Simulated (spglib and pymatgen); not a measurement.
**Rb$_{3}$Cu$_{2}$Cl$_{7}$: one structure**

Space group Ccce, origin choice 1 (No. 68); a = 7.1544 Å, b = 24.9639 Å, c = 7.1639 Å, α = β = γ = 90.00°

| atom | site | symmetry | x | y | z |
|---|---|---|---|---|---|
| Rb | 8f | .2. | 0.0000 | 0.3208 | 0.0000 |
| Rb | 4b | 222 | 0.5000 | 0.5000 | 0.5000 |
| Cu | 8f | .2. | 0.0000 | 0.0942 | 0.0000 |
| Cl | 16i | 1 | 0.2206 | 0.0916 | 0.2206 |
| Cl | 8f | .2. | 0.0000 | 0.1887 | 0.0000 |
| Cl | 4a | 222 | 0.0000 | 0.0000 | 0.0000 |

Treat the ions as point charges Rb +1, Cu +2, Cl -1: what are the Madelung potentials and the lattice sum per formula unit?

Ewald energy -80.82 eV per Rb3Cu2Cl7 (-7798 kJ/mol). Potentials: Rb (8f) -7.66 V, Rb (4b) -7.84 V, Cu (8f) -18.25 V, Cl (16i) 9.73 V, Cl (8f) 8.42 V, Cl (4a) 9.74 V (zero of potential: the cell average). This is the point-charge term alone, without repulsion, polarisation or covalency.

The structure is the DFT-relaxed one (GGA, GGA+U or r2SCAN) of Materials Project entry mp-27804. (spglib and pymatgen; tolerance 0.01 Å.)
